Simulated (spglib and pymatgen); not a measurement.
Space group C2/c (No. 15); a = 11.977 Å, b = 7.965 Å, c = 7.921 Å, α = γ = 90.00°, β = 126.92°

| atom | site | symmetry | x | y | z |
|---|---|---|---|---|---|
| Sr | 4e | 2 | 0.0000 | 0.3532 | 0.2500 |
| I | 8f | 1 | 0.1837 | 0.0302 | 0.7063 |
| O | 8f | 1 | 0.0866 | 0.1613 | 0.0778 |
| O | 8f | 1 | 0.1818 | 0.1090 | 0.4882 |
| O | 8f | 1 | 0.3607 | 0.0491 | 0.3560 |

**Question.** Do the factor-group analysis of the Γ-point phonons.

**Answer.** Point group 2/m, 18 atoms in the primitive cell, 54 modes. Γ = 13Ag + 14Bg + 13Au + 14Bu. Acoustic: Au + 2Bu. IR active: 12Au + 12Bu. Raman active: 13Ag + 14Bg. Silent: none. (Labels as in phonopy's character tables, standard setting.)

**Question.** Can this crystal be polar, piezoelectric or chiral, and how many independent tensor components has it?

**Answer.** 
| Item | Result |
|---|---|
| Point group | 2/m |
| Centre of inversion | yes |
| Chiral (Sohncke) group | no |
| Spontaneous polarisation | forbidden |
| Dielectric tensor | 4 independent; non-zero ε11, ε22, ε33, ε13 |
| Piezoelectric tensor | all zero |
| Elastic tensor | 13 independent; non-zero C11, C12, C13, C15, C22, C23, C25, C33, C35, C44, C46, C55, C66 |

(Cartesian frame: b along y, a along x; Voigt indices.)

Structure: Materials Project mp-754521, relaxed with DFT. Analysis: spglib and pymatgen, 0.01 Å.
